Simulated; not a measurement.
The lowest singlet and triplet of C8H8 (SMILES C=c1ccc(=C)cc1); geometries from B3LYP-D3(BJ)/def2-TZVP, each state relaxed from the structure named, with no frequency check.
Singlet (charge 0, multiplicity 1):
| atom | x (Å) | y (Å) | z (Å) |
|---|---|---|---|
| C | -2.7493 | -0.1070 | 0.4519 |
| C | -1.4203 | -0.0553 | 0.2334 |
| C | -0.5042 | -1.0132 | 0.8342 |
| C | 0.8195 | -0.9617 | 0.6166 |
| C | 1.4203 | 0.0553 | -0.2334 |
| C | 2.7493 | 0.1070 | -0.4519 |
| C | 0.5042 | 1.0132 | -0.8342 |
| C | -0.8195 | 0.9617 | -0.6166 |
| H | -3.1864 | -0.8671 | 1.0857 |
| H | -3.4222 | 0.6100 | 0.0005 |
| H | -0.9256 | -1.7812 | 1.4718 |
| H | 1.4794 | -1.6876 | 1.0765 |
| H | 3.1864 | 0.8671 | -1.0857 |
| H | 3.4222 | -0.6100 | -0.0005 |
| H | 0.9256 | 1.7812 | -1.4718 |
| H | -1.4794 | 1.6876 | -1.0765 |
Triplet (charge 0, multiplicity 3):
```xyz
16

C     -2.816    -0.110     0.463
C     -1.403    -0.055     0.231
C     -0.529    -0.988     0.819
C      0.836    -0.935     0.594
C      1.403     0.055    -0.231
C      2.816     0.110    -0.463
C      0.529     0.988    -0.819
C     -0.836     0.935    -0.594
H     -3.244    -0.872     1.097
H     -3.481     0.610     0.008
H     -0.937    -1.761     1.458
H      1.485    -1.667     1.060
H      3.244     0.872    -1.097
H      3.481    -0.610    -0.008
H      0.937     1.761    -1.458
H     -1.485     1.667    -1.060
```

A positive gap puts the triplet lower; no zero-point energy. R- takes a restricted singlet. The triplet is unrestricted in single-reference levels. Active spaces average the two states.

Cores are frozen in the correlated methods.

Programs: an electronic-structure code. Each number belongs to the level named beside it.

R-PBE/def2-TZVPP gives -33.32 kcal/mol for the gap E(singlet) − E(triplet), adiabatic.

Problem. Where do these levels fall relative to PBE: R-r2SCAN/def2-TZVPP, R-PBE0/def2-TZVPP, R-wB97M-V/def2-TZVPP, R-B2PLYP/def2-TZVPP, R-MP2/cc-pVDZ, R-CCSD(T)/cc-pVDZ, SC-NEVPT2 on SA-CASSCF(8,8)/cc-pVDZ, FIC-MRCISD+Q on SA-CASSCF(8,8)/cc-pVDZ.

Solution. R-r2SCAN/def2-TZVPP 6.19; R-PBE0/def2-TZVPP 3.30; R-wB97M-V/def2-TZVPP -0.85; R-B2PLYP/def2-TZVPP -0.66; R-MP2/cc-pVDZ -17.42; R-CCSD(T)/cc-pVDZ -2.95; SC-NEVPT2 on SA-CASSCF(8,8)/cc-pVDZ -2.03; FIC-MRCISD+Q on SA-CASSCF(8,8)/cc-pVDZ -2.76 kcal/mol. 2 of 8 lie above PBE; the widest gap is to R-MP2/cc-pVDZ.

Doubts at one or more of the structures used: a restricted determinant that unrestricted orbitals would lower (R-B2PLYP/def2-TZVPP, R-MP2/cc-pVDZ, R-CCSD(T)/cc-pVDZ); a spin-contaminated determinant (R-MP2/cc-pVDZ, R-CCSD(T)/cc-pVDZ).
